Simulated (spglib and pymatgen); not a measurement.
La$_{3}$BeVS$_{7}$: hexagonal, a = 10.1955 Å, b = 10.1955 Å, c = 5.9488 Å, α = 90.00°, β = 90.00°, γ = 120.00°.

Q: Give the spacings of the planes (3 3 -2) and (313) and the angle between them.

A: d(3 3 -2) = 1.475 Å, d(313) = 1.541 Å, angle between normals 82.0°; both lie in the zone [11 -15 -6].

Q: Compute d for (-1 2 2) and (113) and their interplanar angle.

A: d(-1 2 2) = 2.569 Å, d(113) = 1.848 Å, angle between normals 26.3°; both lie in the zone [4 5 -3].

Q: Compute d for (2 -2 1) and (2 1 -1) and their interplanar angle.

A: d(2 -2 1) = 3.545 Å, d(2 1 -1) = 2.911 Å, angle between normals 99.2°; both lie in the zone [146].

Structure: Materials Project mp-1191498, relaxed with DFT. (spglib and pymatgen; tolerance 0.01 Å.)
